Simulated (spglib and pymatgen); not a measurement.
This cell was written in a non-standard basis with a shifted origin.

```yaml
crystal:
  lattice:
    - [0.00000, 4.02755, -9.43693]
    - [-2.01378, 2.01378, -4.71846]
    - [-6.04132, 2.01378, 4.71846]
  atoms:
    - { symbol: Er, position: [0.42092, 0.08469, 0.04507] }
    - { symbol: P, position: [0.04541, 0.21122, 0.66956] }
    - { symbol: P, position: [0.79643, 0.95816, 0.42058] }
    - { symbol: Ru, position: [0.17092, 0.33469, 0.29507] }
    - { symbol: Ru, position: [0.67092, 0.83469, 0.79507] }
```

Q: Reduce this cell to its standard setting and name the space group.

A: Tetragonal, point group 4/mmm, Pearson symbol tI10; the primitive cell holds 5 atoms. Sites, in one of the equivalent choices of origin:

Space group I4/mmm (No. 139); a = 4.0275 Å, b = 4.0275 Å, c = 9.4369 Å, α = 90.00°, β = 90.00°, γ = 90.00°

| atom | site | symmetry | x | y | z |
|---|---|---|---|---|---|
| Er | 2a | 4/mmm | 0.0000 | 0.0000 | 0.0000 |
| P | 4e | 4mm | 0.0000 | 0.0000 | 0.3755 |
| Ru | 4d | -4m2 | 0.0000 | 0.5000 | 0.2500 |

Coordinates from mp-12058 of the Materials Project (computed, not measured). By spglib and pymatgen, symprec 0.01 Å.
